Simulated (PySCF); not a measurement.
Gas-phase reaction: 2 SnI4 + Sn2O2 = 4 SnI2 + 2 O

Energies from PySCF (xtb for GFN2), thermal terms from the rigid-rotor harmonic-oscillator model, ideal gas at 1 bar. † marks an energy on the PBE0/def2-TZVP geometry and frequencies; other levels use their own. MP2 freezes the core. Open shells (unrestricted): O (multiplicity 3); the rest are closed-shell singlets. GFN2 has no spin-polarisation term. Spin-orbit splitting is ignored; it lowers the true energy and changes the entropy of O. I, Sn: scalar-relativistic def2 core potential, no spin-orbit coupling. Sn2O2: computed as isolated molecules; such fragments, hydroxides, amides, oligomers or adducts are transient or little studied in the gas. MP2 isn't extrapolated to the basis-set limit.

MP2/def2-SVP† gives ΔH°(298 K) = 939 kJ.

**Question.** What do GFN2-xTB, PBE/def2-TZVP†, M06-2X/def2-TZVP† give?

**Answer.** GFN2-xTB: 1043 kJ; PBE/def2-TZVP†: 922 kJ; M06-2X/def2-TZVP†: 954 kJ. For scale, ΔH°(298 K) is 939 kJ at this level, 950 kJ at ωB97M-V/def2-TZVP†, and runs from 418 to 1169 kJ over the 17 levels computed.
